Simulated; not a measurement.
# How well the gap of K2ZrI5Br (vacancy-ordered double perovskite-derived) (I4mm) can be computed

Aim: a best estimate of the quasiparticle gap of K2ZrI5Br (vacancy-ordered double perovskite-derived) (I4mm), with each correction and its cost laid out.

Method: density functionals, hybrids, G0W0, plane waves, PAW.

### Step 1. Set-up

Symmetry: I4mm, No. 107, tetragonal system. The conventional cell has a = 9.158 Å, b = 9.158 Å, c = 12.951 Å, α = 90.00°, β = 90.00°, γ = 90.00°. Nearest to K lie 10 I at 4.58 Å and 2 Br at 4.58 Å. Zr has 5 I at 3.05 Å and 1 Br at 3.05 Å nearest. Nearest to Br lie 1 Zr at 3.05 Å. Nearest to I lie 1 Zr at 3.05 Å. I has 1 Zr at 3.05 Å nearest. It derives from K2ZrI6. Farther neighbours and most contacts between anions are not listed.

The start is a generated structure, not a measured one. Spin-orbit coupling is left out unless a step names it.

### Step 2. Relaxing the structure

A relaxation at this level of theory: leftover forces would pass straight into the levels.

This step: DFT, PBE-D3(BJ), plane waves, PAW; PAW set soft_1.

Contents of input.yaml:

```yaml
crystal:
  lattice:
    - [-4.5790287931, 4.5790287931, 6.4757246217]
    - [4.5790287931, -4.5790287931, 6.4757246217]
    - [4.5790287931, 4.5790287931, -6.4757246217]
  atoms:
    - { symbol: K, position: [0.25, 0.75, 0.5] }
    - { symbol: K, position: [0.75, 0.25, 0.5] }
    - { symbol: Zr, position: [0.0, 0.0, 0.0] }
    - { symbol: Br, position: [0.7641509434, 0.7641509434, 0.0] }
    - { symbol: I, position: [0.2358490566, 0.7641509434, 0.0] }
    - { symbol: I, position: [0.7641509434, 0.2358490566, 0.0] }
    - { symbol: I, position: [0.2358490566, 0.2358490566, 0.0] }
    - { symbol: I, position: [0.2358490566, 0.2358490566, 0.4716981132] }
    - { symbol: I, position: [0.7641509434, 0.7641509434, 0.5283018868] }
kpoints:
  mp_grid: { grid: [4, 4, 4] }
hamiltonian:
  xc: pbe
  dispersion: d3bj
  pseudopotentials: { kind: paw, paw: { folder: soft_1 } }
scf:
  occupations: { method: fermi_dirac, width: 0.02 }
relax:
  f_tol: 0.01
  max_steps: 100
  cell: {}
```

Run with:

```console
$ dft run input.yaml --threads 2 --pin off --max-ram 92160MiB --backend cuda --events-out ev --progress --plain --runs-dir out --devices 1 --max-vram 13GiB
```

Numbers of over 12 decimals in the logs are rounded to 6 here.

What it wrote:

```text
GPUs: using 1 of 1 available (devices: 1).
Engine: dft, x86_64-unknown-linux-gnu
Pseudopotentials: kind: paw
Pseudopotential: K, paw, valence charge 9, recommended cutoff 420 eV (normal), soft_1/K.paw
Pseudopotential: Zr, paw, valence charge 12, recommended cutoff 420 eV (normal), soft_1/Zr.paw
Pseudopotential: Br, paw, valence charge 7, recommended cutoff 420 eV (normal), soft_1/Br.paw
Pseudopotential: I, paw, valence charge 17, recommended cutoff 420 eV (normal), soft_1/I.paw
Functional definition: PBE
  parameter kappa = 0.804
  parameter beta = 0.066725
  exchange = pbe_x(kappa = kappa, mu = beta*pi^2/3)
  correlation = pbe_c(beta = beta)
device memory: the entry about to start is reckoned to put 4.1 GiB on a device that reports 40.4 GiB free (of which the cap on the GPU budget leaves the run 13.0 GiB)
GPU FFT provider: cuFFT
GPU libraries: cuBLAS 13.8.2, cuFFT 12.4.0, cuSOLVER 12.3.4
Crystal: 9 atoms, lattice volume = 543.119 Å³
Basis set: ecut = 420 eV, 10777 PW (Γ), exchange–correlation on 128×128×128 points (8 copies of the dense FFT grid, shifted against one another)
Bands: 74, of which v1, the nominal top of the filled ones, is band 61 counted from 1 (60 counted from 0)
Symmetry: 8 space group operations
Space group: I4mm (ITA 107), of the structure as read, at distance tolerance 8.2e-5 Å
k-points: 13 of 64 (time reversal used)
Non-local potential: K, projectors of the file, l = 0: 3, l = 1: 2, l = 2: 2
Non-local potential: Zr, projectors of the file, l = 0: 3, l = 1: 2, l = 2: 2, l = 3: 1
Non-local potential: Br, projectors of the file, l = 0: 2, l = 1: 2, l = 2: 2
Non-local potential: I, projectors of the file, l = 0: 2, l = 1: 2, l = 2: 2, l = 3: 1
PAW form: soft (Blöchl's): semilocal exchange-correlation on the pseudo side does not see the compensation charge
PAW one-centre angular grid: K, 110 points (default); XC on 64 Gauss nodes
PAW one-centre angular grid: Zr, 590 points (default); XC on 64 Gauss nodes
PAW one-centre angular grid: Br, 110 points (default); XC on 64 Gauss nodes
PAW one-centre angular grid: I, 590 points (default); XC on 64 Gauss nodes
Initial density: superposition of atomic densities (chi_scale 0.1, normalization cell, long waves kept (reshape's long-wave potential 0.04 eV rms))
Initial wavefunctions: pseudopotential atomic-orbital guess
GPU buffer pool allocated for 262144 grid points (all kernels)
GPU transforms: local potential and band sums: pruned to the plane-wave sphere, on 64×64×64
Functional: x = pbe(κ = 0.804, μ = 0.219515), c = pbe(β = 0.066725)
SCF iter   1: F=—  HF=-47624.153333 eV  |F-HF|=—  |Δ(HF+E_count)|=         —  Δρ=4.65e-2  dr2=4.63e1  ethr=3.10e-3  ⟨swp⟩=11.2  Hψ=4643  notcnv=0  defer=7
[...]
SCF converged after 6 iterations
Free energy (F): -47621.305257 eV
Harris-Foulkes:  -47621.305257 eV  (|F-HF|=7.28e-12)
Internal energy: -47621.305257 eV  (E = F + TS)
E sigma→0 (E₀):  -47621.305257 eV
Fermi energy:    5.341273 eV
--- Per-component energies (eV) ---
  E_band       = -2385.821547
  E_kinetic    = 1751.306238
  E_local      = -14310.556896  (includes V_loc(G=0)·N_el)
  E_nonlocal   = 728.578649
  E_hartree    = 6213.394582
  E_xc         = -1162.504000
  E_vxc        = -1178.117852  (∫ρ·V_xc dr)
  E_paw        = -30761.562710  (= ΣΔE_a)
  E_vpaw       = -1803.808727  (= ΣTr[D̂ρ^β])
  E_aug_tail   = -0.012472  (compensation charges beyond the density's cutoff)
  E_ewald      = -10077.458674
  E_disp       = -2.489973  (pairwise vdW)
  E_smearing   = -0.000000  (= −TS)
  E_closure    = 0.000000  (closes the sum)
  Σ components = -47621.305257   (vs F -47621.305257, Δ=0.00e0)
--- Forces (eV/Å), atoms counted from 1 ---
  atom   1  K     -0.00000000     0.00000000     0.00085536
  atom   2  K      0.00000000    -0.00000000     0.00085536
  atom   3  Zr     0.00000000     0.00000000    -0.00160132
  atom   4  Br    -0.00000000     0.00000000    -0.00038561
  atom   5  I     -0.00024447     0.00024447     0.00003259
  atom   6  I      0.00024447    -0.00024447     0.00003259
  atom   7  I      0.00000000     0.00000000     0.00014501
  atom   8  I      0.00024447     0.00024447     0.00003259
  atom   9  I     -0.00024447    -0.00024447     0.00003259
  max |Σ_I F_I| component: 8.62e-7 eV/Å
--- Stress (GPa, compression-positive) ---
       -0.004053       0.000000      -0.000000
        0.000000      -0.004053       0.000000
       -0.000000       0.000000      -0.004424
  P = ⅓ Tr σ = -0.0042 GPa (-0.042 kbar)
--- Band table (eV; the first three rows and the last of 13) ---
  k-point 0: bands = [... 57 lower, 4.1349, 4.4436, 4.5851, 4.5851, 6.0994, 6.2323, 6.2323, 7.8824, ... 9 higher]
  k-point 1: bands = [... 57 lower, 3.9605, 3.9772, 4.0482, 4.5648, 6.2311, 6.4333, 6.5712, 8.1973, ... 9 higher]
  k-point 2: bands = [... 57 lower, 3.3288, 3.7385, 3.9303, 4.5503, 6.2328, 6.7185, 6.8626, 7.7174, ... 9 higher]
  k-point 12: bands = [... 57 lower, 3.2492, 3.9481, 3.9481, 4.4035, 6.0999, 6.8623, 6.8623, 7.8082, ... 9 higher]
--- Relaxed structure (11 steps of the walk, 10 accepted, 1 SCFs on fresh bases) ---
  F+E_penalty+E_count = -47621.30525746 eV   max|allowed force component| = 1.601e-3 eV/Å   (the final SCF, on the basis selected at the relaxed cell)
  cell:  # Å, volume = 356.4401 Å³
    - [-4.052176, 4.052176, 5.426877]
    - [4.052176, -4.052176, 5.426877]
    - [4.052176, 4.052176, -5.426877]
  atoms:
    - { symbol: K, position: [0.248553, 0.748553, 0.5] }
    - { symbol: K, position: [0.748553, 0.248553, 0.5] }
    - { symbol: Zr, position: [-0.00657344, -0.00657344, -2.7393618533298e-19] }
    - { symbol: Br, position: [0.754310, 0.754310, -2.7393618533298103e-19] }
    - { symbol: I, position: [0.250007, 0.750070, 0.0] }
    - { symbol: I, position: [0.750070, 0.250007, 0.0] }
    - { symbol: I, position: [0.255004, 0.255004, -2.7393618533298065e-19] }
    - { symbol: I, position: [0.250007, 0.250007, 0.499937] }
    - { symbol: I, position: [0.750070, 0.750070, 0.500063] }
```

Run time: 29 s. Hardware: 1 × NVIDIA H100 80GB HBM3 (shared by 6 runs) with 2 threads of AMD EPYC 7R13 (Zen 3), shared host; peak memory 1.1 GiB; 33 s of CPU time.

Step by step:

| step | energy less that of the first step (eV) | largest force component (eV/Å) | pressure (GPa) | volume (Å³) |
| --- | --- | --- | --- | --- |
| 1 | 0.0000 | 1.5090 | -3.32 | 543.12 |
| 2 | -1.1103 | 0.9314 | -2.06 | 499.72 |
| 3 | -1.7445 | 0.8975 | -0.30 | 433.48 |
| 4 | -2.2213 | 0.5477 | -0.02 | 376.12 |
| 5 | -2.2690 | 0.0607 | 0.54 | 342.61 |
| 6 | -2.2946 | 0.1447 | -0.21 | 360.67 |
| 7 | -2.3000 | 0.0170 | 0.02 | 356.91 |
| 8 | -2.3010 | 0.0089 | 0.00 | 356.85 |
| 9 | -2.3017 | 0.0126 | 0.02 | 356.33 |
| 10 | -2.3017 | 0.0165 | -0.01 | 356.49 |
| 11 | -2.3017 | 0.0015 | 0.00 | 356.44 |
| 12* | -2.2976 | 0.0016 | 0.00 | 356.44 |

Relaxation steps marked * repeat the geometry before them on a plane-wave basis chosen anew for their cell, so energy and pressure can jump there. Relaxation step 10 was tried and not accepted.

The run keeps the 8 symmetry operations that it works with, so distortions that break them were not tested.

| cell as run | before | after | change |
| --- | --- | --- | --- |
| a (Å) | 9.158 | 7.892 | -13.8 % |
| b (Å) | 9.158 | 7.892 | -13.8 % |
| c (Å) | 9.158 | 7.892 | -13.8 % |
| α (°) | 120.00 | 118.22 | -1.5 % |
| β (°) | 120.00 | 118.22 | -1.5 % |
| γ (°) | 90.00 | 93.12 | +3.5 % |
| volume (Å³/atom) | 60.35 | 39.60 | -34.4 % |

The atoms that moved most (Å, as changes of fractional coordinates times the final cell):

| atom | dx | dy | dz | length |
| --- | --- | --- | --- | --- |
| I7 | 0.000 | 0.000 | 0.208 | 0.208 |
| I8 | 0.114 | 0.114 | 0.000 | 0.162 |
| I9 | -0.114 | -0.114 | 0.000 | 0.162 |
| I5 | -0.114 | 0.114 | 0.000 | 0.162 |
| I6 | 0.114 | -0.114 | 0.000 | 0.162 |
| Br4 | 0.000 | 0.000 | -0.107 | 0.107 |
| Zr3 | 0.000 | 0.000 | -0.071 | 0.071 |
| K1 | 0.000 | 0.000 | -0.016 | 0.016 |

### Step 3. PBE bands

The cheap functional maps the bands first; the places of the edges decide which points the dearer methods must see.

This step: DFT, PBE, plane waves, PAW; PAW set soft_1.

Contents of input.yaml:

```yaml
crystal:
  lattice:
    - [-4.0521759573, 4.0521759573, 5.4268768682]
    - [4.0521759573, -4.0521759573, 5.4268768682]
    - [4.0521759573, 4.0521759573, -5.4268768682]
  atoms:
    - { symbol: K, position: [0.2485525218, 0.7485525218, 0.5] }
    - { symbol: K, position: [0.7485525218, 0.2485525218, 0.5] }
    - { symbol: Zr, position: [-0.0065734402, -0.0065734402, 0.0] }
    - { symbol: Br, position: [0.7543099568, 0.7543099568, 0.0] }
    - { symbol: I, position: [0.2500072468, 0.7500701005, 0.0] }
    - { symbol: I, position: [0.7500701005, 0.2500072468, 0.0] }
    - { symbol: I, position: [0.2550037453, 0.2550037453, 0.0] }
    - { symbol: I, position: [0.2500072468, 0.2500072468, 0.4999371463] }
    - { symbol: I, position: [0.7500701005, 0.7500701005, 0.5000628537] }
kpoints:
  mp_grid: { grid: [4, 4, 4] }
  band_path:
    path:
      - [[0.0, 0.0, 0.0], [0.0, 0.0, 0.5], [0.25, 0.25, 0.25], [0.0, 0.5, 0.0], [0.0, 0.0, 0.0], [0.5, 0.5, -0.5], [0.375, 0.625, -0.375]]
      - [[-0.375, 0.375, 0.375], [0.0, 0.0, 0.0]]
      - [[0.0, 0.0, 0.5], [-0.25, 0.25, 0.5]]
      - [[0.5, 0.5, -0.25], [0.5, 0.5, -0.5]]
    npoints: 10
hamiltonian:
  xc: pbe
  pseudopotentials: { kind: paw, paw: { folder: soft_1 } }
scf:
  occupations: { method: fermi_dirac, width: 0.02 }
  n_extra_bands: 7
output:
  eigenvalues: true
  forces: true
  stress: true
  write_density: true
  write_potential: true
  elf: true
  volumetric_format: npy
```

What it wrote:

```text
[...]
GPUs: using 1 of 1 available (devices: 1).
[...]
GPU FFT provider: cuFFT
GPU libraries: cuBLAS 13.8.2, cuFFT 12.4.0, cuSOLVER 12.3.4
Crystal: 9 atoms, lattice volume = 356.440 Å³
Basis set: ecut = 420 eV, 6983 PW (Γ), exchange–correlation on 108×108×108 points (8 copies of the dense FFT grid, shifted against one another)
Bands: 68, of which v1, the nominal top of the filled ones, is band 61 counted from 1 (60 counted from 0)
Symmetry: 8 space group operations
[...]
k-points: 13 of 64 (time reversal used)
[...]
GPU buffer pool allocated for 157464 grid points (all kernels)
[...]
SCF iter   1: F=—  HF=-47625.752677 eV  |F-HF|=—  |Δ(HF+E_count)|=         —  Δρ=6.46e-2  dr2=5.85e1  ethr=3.10e-3  ⟨swp⟩=10.2  Hψ=4035  notcnv=0
[...]
SCF iter  11: F=-47618.815284 eV  HF=-47618.815284 eV  |F-HF|=6.55e-9  |Δ(HF+E_count)|=   7.54e-8  Δρ=1.72e-6  dr2=1.85e-8  ethr=8.20e-11  ⟨swp⟩=19.5  Hψ=8376  notcnv=0
SCF 1 converged in 11 iterations: F = -47618.815284 eV  dr2 = 1.85e-8
  Residual-converged pass: ⟨swp⟩=1.0  Hψ=936  notcnv=0  max |occ|·‖R‖ = 7.0e-9 eV (tolerance 1.0e-8 eV)  dr2=1.85e-8  dr2_onsite=3.03e-9  max |Δocc| = 1.7e-21
[...]
NSCF: frozen V_eff on 94 k-points
SCF converged after 11 iterations
Free energy (F): -47618.815284 eV
[...]
Internal energy: -47618.815284 eV  (E = F + TS)
E sigma→0 (E₀):  -47618.815284 eV
Fermi energy:    5.341285 eV
[...]
--- Forces (eV/Å), atoms counted from 1 ---
  atom   1  K     -0.00000000    -0.00000000     0.00089786
  atom   2  K      0.00000000     0.00000000     0.00089786
  atom   3  Zr     0.00000000     0.00000000     0.00238416
  atom   4  Br    -0.00000000     0.00000000     0.00495255
  atom   5  I      0.00431877    -0.00431877    -0.00135195
  atom   6  I     -0.00431877     0.00431877    -0.00135195
  atom   7  I      0.00000000    -0.00000000    -0.00373273
  atom   8  I     -0.00431877    -0.00431877    -0.00135195
  atom   9  I      0.00431877     0.00431877    -0.00135195
  max |Σ_I F_I| component: 8.10e-6 eV/Å
--- Stress (GPa, compression-positive) ---
        1.124812       0.000000      -0.000000
        0.000000       1.124812       0.000000
       -0.000000      -0.000000       1.134043
  P = ⅓ Tr σ = 1.1279 GPa (11.279 kbar)
--- Band table (eV; the first three rows and the last of 13) ---
  k-point 0: bands = [... 57 lower, 4.1349, 4.4436, 4.5851, 4.5851, 6.0994, 6.2323, 6.2323, 7.8824, ... 3 higher]
  k-point 1: bands = [... 57 lower, 3.9605, 3.9772, 4.0482, 4.5648, 6.2311, 6.4333, 6.5712, 8.1973, ... 3 higher]
  k-point 2: bands = [... 57 lower, 3.3288, 3.7385, 3.9303, 4.5503, 6.2328, 6.7186, 6.8626, 7.7174, ... 3 higher]
  k-point 12: bands = [... 57 lower, 3.2492, 3.9481, 3.9481, 4.4035, 6.0999, 6.8624, 6.8624, 7.8082, ... 3 higher]
```

The job ended after 9.8 s (1 × NVIDIA H100 80GB HBM3 (shared by 6 runs) with 2 threads; peak memory 1.2 GiB; 12 s of CPU time).

The column dr2 measures how far the density is from self-consistency, as an energy; F and HF (Harris–Foulkes) agree once it is small.

This step gave:

```yaml
pressure: 1.128 GPa
filled_bands: 61
gap: 1.512 eV
valence_top_at: Γ
conduction_bottom_at: k = (0.250, 0.250, -0.250)
least_direct_gap: 1.514 eV
```

The gap is indirect, with the least direct gap 0.002 eV higher.

Electronic bands along the path, in eV, zero at the top of the highest nominally filled band:

| point | band 58 | band 59 | band 60 | band 61 | band 62 | band 63 | band 64 | band 65 |
| --- | --- | --- | --- | --- | --- | --- | --- | --- |
| Γ | -0.45 | -0.14 | 0.00 | 0.00 | 1.51 | 1.65 | 1.65 | 3.30 |
| halfway | -0.62 | -0.61 | -0.54 | -0.02 | 1.65 | 1.85 | 1.99 | 3.61 |
| X | -1.26 | -0.85 | -0.65 | -0.03 | 1.65 | 2.13 | 2.28 | 3.13 |
| halfway | -0.95 | -0.93 | -0.76 | -0.16 | 1.75 | 2.13 | 2.19 | 3.24 |
| P | -1.21 | -0.90 | -0.50 | -0.50 | 1.97 | 1.97 | 2.13 | 3.37 |
| halfway | -0.90 | -0.83 | -0.45 | -0.40 | 1.90 | 1.96 | 1.99 | 3.57 |
| N | -0.71 | -0.54 | -0.35 | -0.32 | 1.73 | 1.90 | 1.94 | 3.86 |
| halfway | -0.56 | -0.37 | -0.22 | -0.19 | 1.65 | 1.79 | 1.82 | 3.81 |
| Γ | -0.45 | -0.14 | 0.00 | 0.00 | 1.51 | 1.65 | 1.65 | 3.30 |
| halfway | -0.65 | -0.47 | -0.47 | -0.16 | 1.51 | 1.99 | 1.99 | 3.73 |
| M | -1.34 | -0.64 | -0.64 | -0.18 | 1.51 | 2.28 | 2.28 | 3.22 |
| halfway | -1.15 | -0.76 | -0.63 | -0.24 | 1.56 | 2.25 | 2.26 | 3.29 |
| S | -1.04 | -0.93 | -0.59 | -0.37 | 1.66 | 2.18 | 2.21 | 3.47 |
| jump to S0 | -1.04 | -0.93 | -0.59 | -0.37 | 1.66 | 2.18 | 2.21 | 3.47 |
| halfway | -0.62 | -0.49 | -0.42 | -0.25 | 1.74 | 1.84 | 1.89 | 3.86 |
| Γ | -0.45 | -0.14 | 0.00 | 0.00 | 1.51 | 1.65 | 1.65 | 3.30 |
| jump to X | -1.26 | -0.85 | -0.65 | -0.03 | 1.65 | 2.13 | 2.28 | 3.13 |
| halfway | -1.00 | -0.92 | -0.77 | -0.17 | 1.75 | 2.05 | 2.28 | 3.26 |
| R | -1.07 | -0.94 | -0.60 | -0.53 | 1.84 | 1.98 | 2.28 | 3.49 |
| jump to G | -1.07 | -0.94 | -0.60 | -0.53 | 1.84 | 1.98 | 2.28 | 3.49 |
| halfway | -1.00 | -0.77 | -0.73 | -0.29 | 1.61 | 2.19 | 2.28 | 3.35 |
| M | -1.34 | -0.64 | -0.64 | -0.18 | 1.51 | 2.28 | 2.28 | 3.22 |

Valence density in the ab plane of the cell as run, not the conventional one, at fractional z = 0.000, with atoms of Zr and Br and I within 0.2 Å of it. It is the smooth field of the valence electrons, not physical close to the nuclei.

Ten steps, logarithmic in the rise over the least value, from '0' (0 e/Å³) to '9' (13 e/Å³), each cell a mean:
```
7642111000000000111467
6532222110000011222356
4323343321000123343334
1223577531000134444321
1134899732000244234421
1135899732001244124321
0124788531000234444310
0123454321000123443210
0012232210000012221100
0001111000000000100000
0000000000000000000000
0000011000000000000000
0001222110000011221100
0012344321000123333210
0123577531000235775310
0124899742101248997321
1135899742101358997421
1124688532001247885321
2223454321001234543322
5432232210000122332234
7642111100000011112356
7752110000000000111467
```
Columns run along a (7.9 Å), rows up along b (7.9 Å). Atoms in or near the plane, at fractional coordinates: Zr at (0.99, 0.99), Br at (0.75, 0.75), I at (0.25, 0.75), I at (0.75, 0.25), I at (0.26, 0.26).

ELF in the ab plane of the cell as run, not the conventional one, at fractional z = 0.000, with atoms of Zr and Br and I within 0.2 Å of it. It is the smooth field of the valence electrons, not physical close to the nuclei.

Ten even steps from '_' (0.00) to '@' (0.88), each cell a mean:
```
++%%++..::----::::..__________..::::..==%%**
%%##====########**==..____::==**####==--##%%
==--==########%%%%##--__..++%%@@@@@@%%++--==
..--####++--==**%%%%==__::##@@@@####@@%%==..
..++%%**------==##%%==__--%%@@##....##@@##::
..**##++--==--==##%%--__--%%@@**__..##@@##::
..**%%**==----**%%##::__::##@@@@**##@@@@**..
..++%%%%##****##%%++..__..**%%@@@@@@@@%%==__
__--##%%%%%%%%##**--______--**##%%%%##++::__
__..--++++++==--..__________..::----::..____
________....________________________________
______..::----::..__________..::--====--..__
__..==**##%%%%##**--______--++##%%%%%%##==..
__::**%%%%######%%**..__..**%%%%####%%%%**::
__--####++====**####::__--####**====**%%##::
..++##**------==##%%--__==%%**------==####--
..++##**--==--==##%%--..++%%**--==----####--
..==####==----++%%##::..++%%##==----++####::
..::++####****##%%**..__++%%%%**++**####==..
**++--++########**==____--##%%%%##%%##====++
%%%%++::==++++--::..____..--++****++----##%%
--%%**........______________..........==%%++
```
Columns run along a (7.9 Å), rows up along b (7.9 Å). Atoms in or near the plane, at fractional coordinates: Zr at (0.99, 0.99), Br at (0.75, 0.75), I at (0.25, 0.75), I at (0.75, 0.25), I at (0.26, 0.26).

(Part 1 of 2 ends here.)

[Paths, hosts, dates, memory and timing lines, banners, echoed tables and standing remarks are left out of the program output.]

[Logs are printed without paths, hosts, clocks, repeated set-up lines and the standing remarks that a program may print on its own settings, such as how far it seeks lower states.]

[Runs of the session that timed out or met a known fault of the program may be left out.]

[Cells called generated may have been cut or substituted from an entry of the Crystallography Open Database or the Materials Project.]

[Hosts, paths, dates, database ids (printed as entryN), source tags and the programs' standing remarks are cut or masked in the printed files.]
